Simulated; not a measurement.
Molecule: C6H13, charge 0, multiplicity 2. SMILES: CC(CC)C[CH2]
Geometry: optimised at B3LYP-D3(BJ)/def2-TZVP.

Wanted: atomisation energy, in kcal/mol. Set-up: non-relativistic; valence correlation only; atomisation electronic, to ground-state atoms; six Cartesian d functions in 6-31G* and its kin unless marked 5d; UHF or UKS for open shells; no dispersion term unless named; spin-orbit terms left out. Basis-set limits of correlation are two-point, X^-3; Hartree-Fock from the larger set. [CCSD(T)-MP2]/basis is that difference in the basis named. First-principles rows: single points at B3LYP-D3(BJ) geometries.

```tsv
species	coefficient	E at B3LYP/6-31G*, Eh	E at PBE0/def2-TZVPD, Eh
[CH2]CC(C)CC	-1	-236.41129	-236.19508
C atom	+6	-37.84628	-37.80543
H atom	+13	-0.50027	-0.50104
```

Coupled cluster is a level with limits of its own, used here on species with T1 under 0.025 (0.045 for open shells) and stable references: RI-MP2/CBS(cc-pVTZ,cc-pVQZ)+[CCSD(T)-MP2]/cc-pVTZ. Value to compare with, RI-MP2/CBS(cc-pVTZ,cc-pVQZ)+[CCSD(T)-MP2]/cc-pVTZ: 1781.3 kcal/mol. 1 Eh = 627.5095 kcal/mol.

Q: Compute it at each level from the table, and compare with RI-MP2/CBS(cc-pVTZ,cc-pVQZ)+[CCSD(T)-MP2]/cc-pVTZ.

A: 
- B3LYP/6-31G*: the sum of coefficient times E is 2.83010 Eh, or 1775.91 kcal/mol. Result: 1775.9 kcal/mol. Its difference against RI-MP2/CBS(cc-pVTZ,cc-pVQZ)+[CCSD(T)-MP2]/cc-pVTZ is -5.4 kcal/mol.
- PBE0/def2-TZVPD: the sum of coefficient times E is 2.84898 Eh, or 1787.76 kcal/mol. Result: 1787.8 kcal/mol. Its difference against RI-MP2/CBS(cc-pVTZ,cc-pVQZ)+[CCSD(T)-MP2]/cc-pVTZ is 6.5 kcal/mol.
